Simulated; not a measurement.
The crystal is GaN (honeycomb monolayer).

The cell holds 2 atoms: 1 Ga and 1 N. Its edges and angles: a = 3.207 Å, b = 3.207 Å, c = 23.200 Å, α = 90.0°, β = 90.0°, γ = 120.0°. Vacuum lies along c.

```
Ga N
1.0
     3.20659    0.00000    0.00000
    -1.60330    2.77699    0.00000
     0.00000    0.00000   23.20000
Ga N
1 1
Direct
  0.33333 0.66667 0.50000
  0.66667 0.33333 0.50000
```

The structure was relaxed with PBE-D3(BJ). The runs that relaxed it are not among those shown.

Gaps computed with an electronic-structure code without a self-energy: PBE 2.19 eV.

What gap should G0W0 on PBE give (6×6×1 mesh, 304 empty bands, screening to 75 eV, PAW set soft_1 files)?

About 4.14 eV: on its mesh the run moves the gap from 2.18 eV by +1.95 eV. Bands and cutoff are finite, so the gap is not at the basis limit. The miss can reach some tenths of an eV and take either sign; the mesh is an error of its own. The mesh in the plane is coarse for a sheet; gap and any exciton binding can still move on denser ones. The many-body steps are scalar-relativistic: spin-orbit coupling is not in them.

Wall times in the study that this comes from, which may hold more runs than are used here (PBE, GaN, 2 atoms, cutoff 420 eV), all on 4 threads of Arm Neoverse V1, shared host:

| run | k-mesh | empty bands | screening cutoff | frequencies | wall time |
| --- | --- | --- | --- | --- | --- |
| SCF and bands | 9×9×1 | – | – | – | 2.4 s |
| G0W0 | 6×6×1 | 304 | 75 eV | contour deformation | 68 s |

[Paths, hosts, dates, memory and timing lines, banners, echoed tables and standing remarks are left out of the program output.]

[Logs are printed without paths, hosts, clocks, repeated set-up lines and the standing remarks that a program may print on its own settings, such as how far it seeks lower states.]

[Runs of the session that timed out or met a known fault of the program may be left out.]

[Cells called generated may have been cut or substituted from an entry of the Crystallography Open Database or the Materials Project.]

[Hosts, paths, dates, database ids (printed as entryN), source tags and the programs' standing remarks are cut or masked in the printed files.]
